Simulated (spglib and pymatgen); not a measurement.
## CeY(GaPd$_{2}$)$_{2}$ in Pmc2₁

Space group Pmc2₁ (No. 26); a = 7.1321 Å, b = 5.7008 Å, c = 7.4554 Å, α = β = γ = 90.00°

```json
[
 {"atom": "Ce", "site": "2b", "symmetry": "m..", "x": "0.5000", "y": "0.1008", "z": "0.9660"},
 {"atom": "Y", "site": "2a", "symmetry": "m..", "x": "0.0000", "y": "0.4010", "z": "0.0336"},
 {"atom": "Ga", "site": "2b", "symmetry": "m..", "x": "0.5000", "y": "0.5989", "z": "0.1154"},
 {"atom": "Ga", "site": "2a", "symmetry": "m..", "x": "0.0000", "y": "0.1011", "z": "0.3822"},
 {"atom": "Pd", "site": "4c", "symmetry": "1", "x": "0.3021", "y": "0.3373", "z": "0.3191"},
 {"atom": "Pd", "site": "4c", "symmetry": "1", "x": "0.1982", "y": "0.1641", "z": "0.6823"}
]
```

### Question
List all atoms of the conventional cell.

### Answer
16 atoms, in fractional coordinates:

| atom | x | y | z |
|---|---|---|---|
| Ce | 0.5000 | 0.1008 | 0.9660 |
| Ce | 0.5000 | 0.8992 | 0.4660 |
| Y | 0.0000 | 0.4010 | 0.0336 |
| Y | 0.0000 | 0.5990 | 0.5336 |
| Ga | 0.5000 | 0.4011 | 0.6154 |
| Ga | 0.5000 | 0.5989 | 0.1154 |
| Ga | 0.0000 | 0.1011 | 0.3822 |
| Ga | 0.0000 | 0.8989 | 0.8822 |
| Pd | 0.3021 | 0.3373 | 0.3191 |
| Pd | 0.3021 | 0.6627 | 0.8191 |
| Pd | 0.6979 | 0.3373 | 0.3191 |
| Pd | 0.6979 | 0.6627 | 0.8191 |
| Pd | 0.1982 | 0.1641 | 0.6823 |
| Pd | 0.1982 | 0.8359 | 0.1823 |
| Pd | 0.8018 | 0.1641 | 0.6823 |
| Pd | 0.8018 | 0.8359 | 0.1823 |

Coordinates from mp-1226593 of the Materials Project (computed, not measured). (spglib and pymatgen; tolerance 0.01 Å.)
